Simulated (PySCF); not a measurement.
Se(SMe)(OSiH3), SMILES [Se](SC)O[SiH3] (PBE0/def2-SVP optimised geometry):

```
11

Se    -1.781    -0.999     0.000
S     -2.341     1.088     0.000
C     -2.489     1.541     1.755
H     -3.129     0.828     2.291
H     -2.962     2.535     1.770
H     -1.502     1.604     2.234
O      0.038    -0.999     0.000
Si     0.924    -0.791     1.412
H      0.818     0.613     1.915
H      2.341    -1.088     1.061
H      0.447    -1.717     2.484
```

Calculation: PBE0/def2-TZVP in PySCF.

Q: What are the frontier orbital energies and the dipole moment?

A: HOMO-2 -8.52 eV, HOMO-1 -7.53 eV, HOMO -6.77 eV, LUMO -1.30 eV, LUMO+1 -0.82 eV; dipole moment 2.37 D.

On the same geometry PBE/def2-TZVP (PySCF) gives HOMO-2 -7.16 eV, HOMO-1 -6.34 eV, HOMO -5.56 eV, LUMO -2.22 eV, LUMO+1 -1.74 eV; dipole moment 2.26 D.

Meta-Löwdin charges at PBE0/def2-TZVP: Se1 0.37, S2 0.00, C3 -0.42, H4 0.14, H5 0.14, H6 0.14, O7 -0.76, Si8 0.71, H9 -0.12, H10 -0.09, H11 -0.11.
